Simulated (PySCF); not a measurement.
Gas-phase reaction: 2 Ge2H6 + GeHCl3 + 2 HCl = 5 GeH3Cl

Computed with PySCF and rigid-rotor harmonic-oscillator thermochemistry at 1 bar. † marks an energy on the PBE0/def2-TZVP geometry and frequencies; other levels use their own. MP2 freezes the core. All species are closed-shell singlets. Ge: all electrons, no relativistic terms. MP2 isn't extrapolated to the basis-set limit.

PBE0/def2-TZVP gives ΔH°(298 K) = -72 kJ.

Problem. What do M06-2X/def2-TZVP†, BLYP/def2-TZVP†, MP2/def2-SVP† give?

Solution. M06-2X/def2-TZVP†: -110 kJ; BLYP/def2-TZVP†: -78 kJ; MP2/def2-SVP†: -69 kJ. For scale, ΔH°(298 K) is -72 kJ at this level, -80 kJ at ωB97M-V/def2-TZVP†, and runs from -145 to -42 kJ over the 19 levels computed († marks an energy on the PBE0/def2-TZVP geometry).
